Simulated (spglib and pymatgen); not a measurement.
Space group Im-3m (No. 229); a = b = c = 9.7081 Å, α = β = γ = 90.00°

```csv
atom,site,symmetry,x,y,z
Nd,12e,4m.m,0.0000,0.0000,0.3028
Zn,8c,.-3m,0.2500,0.2500,0.2500
Pd,24h,m.m2,0.0000,0.3311,0.3311
Pd,2a,m-3m,0.0000,0.0000,0.0000
```

Describe the stacking of atomic layers parallel to (111) and the surface mesh of an ideal cut.

Surface mesh 13.729 Å × 13.729 Å, angle 120.0°, area 163.24 Å². The stacking repeats (up to a lateral shift) every 2.802 Å. Layers (atoms within 0.1 Å grouped), per mesh:

```tsv
layer	height (Å)	atoms	gap to next (Å)
1	0.00	Pd7	0.91
2	0.91	Pd3	0.20
3	1.11	Nd3	0.30
4	1.40	Zn4	0.30
5	1.70	Nd3	0.20
6	1.89	Pd3	0.91
```

Coordinates from mp-1190606 of the Materials Project (computed, not measured). Analysis: spglib and pymatgen, 0.01 Å.
